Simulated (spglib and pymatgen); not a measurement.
The cell below is in an arbitrary setting: basis, origin, orientation and order of atoms are not standard.

```xyz
14
Lattice="-7.0551 0.0000 0.0000 -3.5276 -2.0366 11.5091 -3.5276 2.0366 5.7545" Properties=species:S:1:pos:R:3 pbc="T T T"
Al    -7.9448    -1.4357    10.7997
Al   -11.4724     0.6010     9.9973
Cr    -6.2338    -0.4478    13.5672
Cr    -9.6558    -0.4478    13.5672
Cr    -7.9448     0.6619     7.8126
Cu    -4.4172     0.6010     5.6774
S     -7.9448     0.7346     3.4718
S     -7.9448     0.4714    12.2017
S     -6.2932     1.6840     6.4473
S     -6.2968    -0.4842     9.2264
S     -9.5964     1.6840     6.4473
S    -11.4724     0.6010    12.2887
S     -9.5928    -0.4842     9.2264
S     -4.4172     0.6010     3.3714
```

### Question
Find the space group, the conventional cell and the occupied Wyckoff positions.

### Answer
Trigonal, point group 3m, Pearson symbol hR14; the primitive cell holds 14 atoms. Sites, in one of the equivalent choices of origin:

Space group R3m, hexagonal axes (No. 160); a = b = 7.055 Å, c = 17.264 Å, α = β = 90.00°, γ = 120.00°

```json
[
 {"atom": "Al", "site": "3a", "symmetry": "3m", "x": "0.0000", "y": "0.0000", "z": "0.0050"},
 {"atom": "Al", "site": "3a", "symmetry": "3m", "x": "0.0000", "y": "0.0000", "z": "0.6251"},
 {"atom": "Cr", "site": "9b", "symmetry": ".m", "x": "0.3234", "y": "0.1617", "z": "0.1653"},
 {"atom": "Cu", "site": "3a", "symmetry": "3m", "x": "0.0000", "y": "0.0000", "z": "0.3749"},
 {"atom": "S", "site": "9b", "symmetry": ".m", "x": "0.5109", "y": "0.0219", "z": "0.2471"},
 {"atom": "S", "site": "3a", "symmetry": "3m", "x": "0.0000", "y": "0.0000", "z": "0.7579"},
 {"atom": "S", "site": "9b", "symmetry": ".m", "x": "0.1561", "y": "0.3121", "z": "0.0862"},
 {"atom": "S", "site": "3a", "symmetry": "3m", "x": "0.0000", "y": "0.0000", "z": "0.2413"}
]
```

Structure: Materials Project mp-1228975, relaxed with DFT. By spglib and pymatgen, symprec 0.01 Å.
